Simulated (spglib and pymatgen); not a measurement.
**NaScTl₂F₆: a form to analyse**

```cif
data_F24Na4Sc4Tl8
_chemical_formula_sum 'Na4 Sc4 Tl8 F24'
_space_group_name_H-M_alt 'Fm-3m'
_space_group_IT_number 225
_space_group_name_Hall '-F 4 2 3'
_cell_length_a 8.75144
_cell_length_b 8.75144
_cell_length_c 8.75144
_cell_angle_alpha 90.000
_cell_angle_beta 90.000
_cell_angle_gamma 90.000
loop_
_atom_site_label
_atom_site_type_symbol
_atom_site_symmetry_multiplicity
_atom_site_Wyckoff_symbol
_atom_site_fract_x
_atom_site_fract_y
_atom_site_fract_z
_atom_site_occupancy
Na1 Na 4 b 0.50000 0.50000 0.50000 1
Sc1 Sc 4 a 0.00000 0.00000 0.00000 1
Tl1 Tl 8 c 0.25000 0.25000 0.25000 1
F1 F 24 e 0.00000 0.00000 0.23314 1
```

### Question
Which lines does a powder of this crystal give with neutron radiation (λ = 1.5401 Å)?

### Answer
Simulated powder pattern, neutron, λ = 1.5401 Å (kinematic, ideal powder, no thermal factors, coherent scattering alone; the 30 strongest lines at most, above 1 %, up to 2θ = 90°):

```
2θ (°)  d (Å)  I/Imax (%)          hkl
------  -----  ----------  -----------
17.53   5.053          22        (111)
20.27   4.376         8.1        (200)
28.82   3.094          43        (220)
33.94   2.639         7.0        (311)
35.49   2.526          46        (222)
41.22   2.188          96        (400)
46.35   1.957         5.6        (420)
51.07   1.786          28        (422)
54.42   1.684          15  (511)+(333)
59.70   1.547         100        (440)
62.74   1.479          13        (531)
63.73   1.459         4.2  (442)+(600)
67.63   1.384          24        (620)
70.48   1.335         2.0        (533)
71.42   1.319          39        (622)
75.12   1.263          47        (444)
77.86   1.225          15  (551)+(711)
78.77   1.214         3.8        (640)
82.37   1.169          34        (642)
85.04   1.139         8.3  (553)+(731)
89.49   1.094          29        (800)
```

Coordinates from mp-1205541 of the Materials Project (computed, not measured). (spglib and pymatgen; tolerance 0.01 Å.)
